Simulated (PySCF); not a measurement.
Gas-phase reaction: Ge(CH₃)₄ + 3 GeH₂ ⇌ 4 GeH₃ + 2 C₂H₃ (vinyl)

Computed with PySCF (xtb for GFN2) and rigid-rotor harmonic-oscillator thermochemistry at 1 bar. † marks an energy on the PBE0/def2-TZVP geometry and frequencies; other levels use their own. Open shells (unrestricted): GeH₃ (multiplicity 2), C₂H₃ (vinyl) (multiplicity 2); the rest are closed-shell singlets. GFN2 has no spin-polarisation term. Ge: all electrons, no relativistic terms. GeH₂, GeH₃: computed as isolated molecules; such fragments, hydroxides, amides, oligomers or adducts are transient or little studied in the gas.

PBE0/def2-TZVP gives ΔH°(298 K) = 788 kJ.

Q: What do GFN2-xTB, PBE/def2-SVP, M06-2X/def2-TZVP† give?

A: GFN2-xTB: 1130 kJ; PBE/def2-SVP: 791 kJ; M06-2X/def2-TZVP†: 810 kJ. For scale, ΔH°(298 K) is 788 kJ at this level, 847 kJ at ωB97M-V/def2-TZVP†, and runs from 725 to 1130 kJ over the 13 levels computed († marks an energy on the PBE0/def2-TZVP geometry).
